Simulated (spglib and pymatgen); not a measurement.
Simulated powder pattern, Co Kα, λ = 1.79026 Å (kinematic, ideal powder, no thermal factors, no anomalous dispersion; the 14 strongest lines at most, above 1 %, up to 2θ = 90°):

| 2θ (°) | I/Imax (%) |
|---|---|
| 10.63 | 41 |
| 21.35 | 19 |
| 35.43 | 21 |
| 38.02 | 100 |
| 39.89 | 34 |
| 43.36 | 24 |
| 43.48 | 11 |
| 48.56 | 24 |
| 51.23 | 32 |
| 55.17 | 12 |
| 60.70 | 13 |
| 61.05 | 20 |
| 75.12 | 11 |
| 81.30 | 11 |

### Question
Pick the candidate that matches the pattern.
A. ZrBr, R-3m, hexagonal axes (No. 166), a = b = 3.5344 Å, c = 28.8560 Å, α = β = 90.00°, γ = 120.00°
B. ZrSe2, P-3m1 (No. 164), a = b = 3.8112 Å, c = 6.3999 Å, α = β = 90.00°, γ = 120.00°
C. ZrO2, P4₂/nmc, origin choice 1 (No. 137), a = b = 3.6002 Å, c = 5.2252 Å, α = β = γ = 90.00°
D. ZrBr, C2/m (No. 12), a = 6.1092 Å, b = 3.5433 Å, c = 10.0368 Å, α = γ = 90.00°, β = 105.62°

### Answer
D, ZrBr, C2/m (No. 12), a = 6.1092 Å, b = 3.5433 Å, c = 10.0368 Å, α = γ = 90.00°, β = 105.62°

Other candidates: ZrO2, DFT-relaxed, Materials Project mp-2574; ZrSe2, DFT-relaxed, Materials Project mp-2076; ZrBr, DFT-relaxed, Materials Project mp-504594.

Structure: Materials Project mp-1065846, relaxed with DFT. (spglib and pymatgen; tolerance 0.01 Å.)
